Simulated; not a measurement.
## A self-consistent single point of CaSnF₆ (P1, 8 atoms in the cell) with the unnamed code

Level of theory: HSE06, default PAW files made with PBE (plane waves; the unnamed code).

Input:

Input for the unnamed code:
```yaml
# CaSnF6
crystal:
  lattice:
    - [2.89911000, 1.67380200, 4.88307000]
    - [-2.89911000, 1.67380200, 4.88307000]
    - [0.00000000, -3.34760400, 4.88307000]
  atoms:
    - { symbol: Ca, position: [-0.00332800, 0.00897600, -0.00456800] }
    - { symbol: Sn, position: [0.49874600, 0.49938700, 0.50041100] }
    - { symbol: F, position: [0.19448400, 0.73176400, 0.33793500] }
    - { symbol: F, position: [0.80138300, 0.27409100, 0.66261600] }
    - { symbol: F, position: [0.33650200, 0.19097400, 0.73606700] }
    - { symbol: F, position: [0.65777000, 0.81075800, 0.26575600] }
    - { symbol: F, position: [0.74258200, 0.32811200, 0.19501200] }
    - { symbol: F, position: [0.27186100, 0.65593800, 0.80677100] }
basis:
  ecutwfc: 30.9 Ry
kpoints:
  mp_grid:
    grid: [3, 3, 3]
hamiltonian:
  xc: hse06
  pseudopotentials:
    kind: paw
scf:
  occupations:
    method: fixed
output:
  forces: true
  eigenvalues: true
  stress: true
```

The program printed (abridged):

```
WARN output.stress: scf.convergence.dr2_threshold = 1e-7 eV (the SCF's general default) is looser than the 8e-10 eV advised for a printed stress (1e-10 eV for …
WARN output.stress: scf.exx.energy_threshold = 1e-6 eV is looser than the 8e-8 eV advised for a stress under a hybrid functional (1e-8 eV for each atom of the …
WARN dft: RAYON_NUM_THREADS=1 ignored (pool sized by the plan → 1); use --threads N
Pseudopotentials: kind: paw
Pseudopotential: Ca, paw, valence charge 10
Pseudopotential: Sn, paw, valence charge 14
Pseudopotential: F, paw, valence charge 7
davidson cushion auto → on  (no smearing: the cushion is to keep the highest requested band from converging to the state above it …
Crystal: 8 atoms, lattice volume = 142.172 Å³
Basis set: ecut = 420.4159175005146 eV, 2771 PW (Γ), exchange–correlation on 80×80×80 points (8 copies of the dense FFT grid, shifted against one another)
Bands: 41, of which v1, the nominal top of the filled ones, is band 33 counted from 1 (32 counted from 0)
Symmetry: 1 space group operations
Space group: P1 (ITA 1), of the structure as read, at distance tolerance 5.2e-5 Å
k-points: 14 of 27 (time reversal used)
PAW frozen core: Ca, regenerated for the run's functional, and the local potential with it
PAW frozen core: Sn, regenerated for the run's functional, and the local potential with it
PAW frozen core: F, regenerated for the run's functional, and the local potential with it
Initial density: superposition of atomic densities (neutral atoms: chi_scale 0, normalization atom), corrected by the library's trained network
Initial wavefunctions: pseudopotential atomic-orbital guess
Eigensolver: davidson
Functional: x = pbe(κ = 0.804, μ = 0.2195149727645171), c = pbe(β = 0.06672455060314922), warm-up for x = pbe(κ = 0.804, μ = 0.2195149727645171) + 0.25 (exact − pbe) at short range (hse, ω = 0.20786987370883472 Å⁻¹), c = pbe(β = [...]
   [... inner SCF lines left out ...]
SCF 1 stopped early in 2 iterations: F = -12699.099255 eV  dr2 = 1.91e-4
Functional: x = pbe(κ = 0.804, μ = 0.2195149727645171) + 0.25 (exact − pbe) at short range (hse, ω = 0.20786987370883472 Å⁻¹), c = pbe(β = 0.06672455060314922); HSE06 as pw.x's `hse` composes it (authors' and Libxc's form: `xc: wpbeh`)
Exchange kernel: α = 0.2500, screened, ω = 0.2079 Å⁻¹, Wigner–Seitz truncation, v(0) = 1037.1618 eV·Å³, q-mesh 3×3×3, nearest image of the exchange supercell L = 17.39 Å, pair-density grid 24×24×24, without the augmentation charges, whose exchange [...]
SCF 2 stopped early in 7 iterations: F = -12703.091257 eV  dr2 = 2.23e-6
hybrid outer 1: dexx = +2.599e-2 eV, tail = 9.84e-5 eV
Exchange kernel: α = 0.2500, screened, ω = 0.2079 Å⁻¹, Wigner–Seitz truncation, v(0) = 1037.1618 eV·Å³, q-mesh 3×3×3, nearest image of the exchange supercell L = 17.39 Å, pair-density grid 24×24×24, without the augmentation charges, whose exchange [...]
SCF 3 converged in 5 iterations: F = -12703.091163 eV  dr2 = 8.40e-9
hybrid outer 2: dexx = +1.237e-6 eV, tail = 5.26e-8 eV, Δε = 5.62e-3 eV (about 1.79e-4 eV left of the loop's levels), ΔF = 2.16e-2 eV/Å (tail 2.68e-3)
Exchange kernel: α = 0.2500, screened, ω = 0.2079 Å⁻¹, Wigner–Seitz truncation, v(0) = 1037.1618 eV·Å³, q-mesh 3×3×3, nearest image of the exchange supercell L = 17.39 Å, pair-density grid 24×24×24, without the augmentation charges, whose exchange [...]
SCF 4 converged in 2 iterations: F = -12703.091163 eV  dr2 = 3.39e-10
hybrid outer 3: dexx = +1.699e-9 eV, tail = 7.58e-10 eV, Δε = 6.93e-5 eV (about 9.42e-6 eV left of the loop's levels), ΔF = 1.88e-4 eV/Å (tail 3.95e-4)
the search or the solves at the SCF's close seem to have found levels that the self-consistency loop had missed (the run counts 1) …
hybrid SCF converged: 3 outer / 14 inner (+2 warm-up), last move |dexx| = 1.70e-9 eV, tail = 7.58e-10 eV
Stability not checked (fock_operator)
Free energy (F): -12703.091163 eV
Frozen-core exchange: fock
Harris-Foulkes:  -12703.091163 eV  (|F-HF|=8.37e-11)
Internal energy: -12703.091163 eV  (E = F + TS)
E sigma→0 (E₀):  -12703.091163 eV
Fermi energy:    -2.373127 eV
--- Per-component energies (eV) ---
  E_band       = -824.703718
  E_kinetic    = 1716.847744
  E_local      = -6850.196135  (includes V_loc(G=0)·N_el)
  E_nonlocal   = 466.236275
  E_hartree    = 2858.572990
  E_xc         = -789.339261
  E_vxc        = -695.387204  (∫ρ·V_xc dr)
  E_exx        = -225.812824  (= α·E_x^exact, valence–valence)
  E_paw        = -6199.563325  (= ΣΔE_a)
  E_vpaw       = -727.737865  (= ΣTr[D̂ρ^β])
  E_aug_tail   = 0.012404  (compensation charges beyond the density's cutoff)
  E_ewald      = -3679.774491
  E_core_change = -0.074540  (= ΣΔE_core)
  E_smearing   = -0.000000  (= −TS)
  E_closure    = 0.000000  (closes the sum)
  Σ components = -12703.091163   (vs F -12703.091163, Δ=0.00e0)
--- Forces (eV/Å), atoms counted from 1 ---
  atom   1  Ca     0.40768239    -0.19237225    -0.26195305
  atom   2  Sn     0.06986859     0.35756133    -0.18190179
  atom   3  F      0.33421401    -0.07271500     0.17559806
  atom   4  F     -0.13794463     0.13283598    -0.23734336
  atom   5  F     -0.05848409     0.61242621     0.39045190
  atom   6  F      0.17701091    -0.42479224    -0.38675947
  atom   7  F     -0.74777396    -0.49775842     0.60745577
  atom   8  F     -0.04457744     0.08482458    -0.10555162
  max |Σ_I F_I| component: 1.02e-5 eV/Å
--- Stress (GPa, compression-positive) ---
       -0.563761       0.084609       0.327453
        0.084609      -1.354168      -0.313356
        0.327453      -0.313356      -0.950140
  P = ⅓ Tr σ = -0.9560 GPa (-9.560 kbar)
  The stress holds the Pulay correction. Without it, at fixed plane waves, as pw.x and ABINIT print it: P = -1.2480 GPa
--- Band table (eV; the first three rows and the last of 14) ---
  k-point 0: bands = ["-39.8055", "-24.4887", "-24.3792", "-24.1593", "-23.8449", "-23.8017", "-23.7305", "-21.3643", "-21.3621", "-21.3591", "-20.4904", "-20.4527", "-19.2134", "-19.1883", "-19.1881", "-7.5522", "-5.0142", "-4.9602", "-4.9207", [...]
  k-point 1: bands = ["-39.8054", "-24.5529", "-24.4441", "-24.2254", "-23.7475", "-23.6978", "-23.6234", "-21.3642", "-21.3620", "-21.3589", "-20.6691", "-20.6378", "-19.2321", "-19.0517", "-19.0433", "-7.3155", "-5.2604", "-5.1294", "-5.0711", [...]
  k-point 2: bands = ["-39.8054", "-24.5500", "-24.4491", "-24.2233", "-23.7497", "-23.6891", "-23.6300", "-21.3644", "-21.3619", "-21.3588", "-20.6722", "-20.6346", "-19.2344", "-19.0513", "-19.0413", "-7.3161", "-5.2421", "-5.1715", "-5.0494", [...]
  k-point 13: bands = ["-39.8054", "-24.5411", "-24.4156", "-24.1802", "-23.8191", "-23.7547", "-23.6218", "-21.3641", "-21.3620", "-21.3589", "-20.6499", "-20.5442", "-19.1897", "-19.1622", "-19.0530", "-7.3578", "-5.1676", "-5.1053", "-4.8463", [...]
```

The run converged, with 16 iterations in all over 4 SCF loops.

The starting cell comes from a database of computed structures (which also holds hypothetical and non-ambient phases and stackings), without a prior relaxation at this level. Its atoms were displaced at random from the sites of space group no. 148. Forces in this geometry exceed 1 eV/Å. The unnamed code's pressure includes its estimate of the finite-basis (Pulay) stress.

Cost on one core of a shared machine: roughly 5 min.
